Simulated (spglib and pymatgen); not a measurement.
```
Hf5CuSn3
1.0
    8.52860     0.00000     0.00000
   -4.26430     7.38598     0.00000
    0.00000     0.00000     5.79357
Hf Cu Sn
10 2 6
Direct
  0.33333   0.66667   0.00000
  0.66667   0.33333   0.00000
  0.66667   0.33333   0.50000
  0.33333   0.66667   0.50000
  0.26181   0.00000   0.25000
  0.73819   0.00000   0.75000
  0.26181   0.26181   0.75000
  0.73819   0.73819   0.25000
  0.00000   0.26181   0.25000
  0.00000   0.73819   0.75000
  0.00000   0.00000   0.00000
  0.00000   0.00000   0.50000
  0.61236   0.00000   0.25000
  0.38764   0.00000   0.75000
  0.61236   0.61236   0.75000
  0.38764   0.38764   0.25000
  0.00000   0.61236   0.25000
  0.00000   0.38764   0.75000
```

Task: Compute the reciprocal basis b1, b2, b3 (a_i·b_j = 2π δ_ij).

Result: rows in 1/Å:
```
0.7367  0.4253  0.0000
0.0000  0.8507  0.0000
0.0000  0.0000  1.0845
```

Zone volume 0.6797 Å⁻³.

Task: How many irreducible k-points remain of a Γ-centred 4×4×4 mesh, with time reversal?

Result: 12 of 64.

Task: Which high-symmetry points and path would a band plot use?

Result: One answer among several that fit: the path of Hinuma et al. (seekpath, lattice type hP2): Γ–M, M–K, K–Γ, Γ–A, A–L, L–H, H–A, L–M, H–K.

```csv
point,k1,k2,k3
Γ,0.0000,0.0000,0.0000
M,0.5000,0.0000,0.0000
K,0.3333,0.3333,0.0000
A,0.0000,0.0000,0.5000
L,0.5000,0.0000,0.5000
H,0.3333,0.3333,0.5000
```

Structure: Materials Project mp-31469, relaxed with DFT. By spglib and pymatgen, symprec 0.01 Å.
